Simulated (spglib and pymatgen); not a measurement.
**Sm7V(Se2O)4: a form to analyse**

Consider the following.

```
Sm7V(Se2O)4
1.0
   14.33389     0.00000     0.00000
    0.00000    15.74943     0.00000
    0.00000     0.00000     3.99022
Sm V Se O
14 2 16 8
Direct
  0.50750   0.31030   0.50000
  0.49250   0.68970   0.50000
  0.00750   0.18970   0.50000
  0.99250   0.81030   0.50000
  0.71960   0.16470   0.50000
  0.28040   0.83530   0.50000
  0.21960   0.33530   0.50000
  0.78040   0.66470   0.50000
  0.70950   0.38110   0.00000
  0.29050   0.61890   0.00000
  0.20950   0.11890   0.00000
  0.79050   0.88110   0.00000
  0.50000   0.00000   0.00000
  0.00000   0.50000   0.00000
  0.50000   0.50000   0.00000
  0.00000   0.00000   0.00000
  0.85450   0.47130   0.50000
  0.14550   0.52870   0.50000
  0.35450   0.02870   0.50000
  0.64550   0.97130   0.50000
  0.88020   0.03280   0.50000
  0.11980   0.96720   0.50000
  0.38020   0.46720   0.50000
  0.61980   0.53280   0.50000
  0.56990   0.17160   0.00000
  0.43010   0.82840   0.00000
  0.06990   0.32840   0.00000
  0.93010   0.67160   0.00000
  0.84410   0.23550   0.00000
  0.15590   0.76450   0.00000
  0.34410   0.26450   0.00000
  0.65590   0.73550   0.00000
  0.67280   0.31170   0.50000
  0.32720   0.68830   0.50000
  0.17280   0.18830   0.50000
  0.82720   0.81170   0.50000
  0.54570   0.38040   0.00000
  0.45430   0.61960   0.00000
  0.04570   0.11960   0.00000
  0.95430   0.88040   0.00000
```

Reduce this cell to its standard setting and name the space group.

Orthorhombic, point group mmm, Pearson symbol oP40; the primitive cell holds 40 atoms. Sites, in one of the equivalent choices of origin:

Space group Pbam (No. 55); a = 14.334 Å, b = 15.749 Å, c = 3.990 Å, α = β = γ = 90.00°

```tsv
atom	site	symmetry	x	y	z
Sm	4h	..m	0.0075	0.1897	0.5000
Sm	4h	..m	0.2196	0.3353	0.5000
Sm	4g	..m	0.2095	0.1189	0.0000
Sm	2c	..2/m	0.0000	0.5000	0.0000
V	2a	..2/m	0.0000	0.0000	0.0000
Se	4h	..m	0.3545	0.0287	0.5000
Se	4h	..m	0.3802	0.4672	0.5000
Se	4g	..m	0.0699	0.3284	0.0000
Se	4g	..m	0.3441	0.2645	0.0000
O	4h	..m	0.1728	0.1883	0.5000
O	4g	..m	0.0457	0.1196	0.0000
```

Structure: Materials Project mp-557063, relaxed with DFT. Analysis: spglib and pymatgen, 0.01 Å.
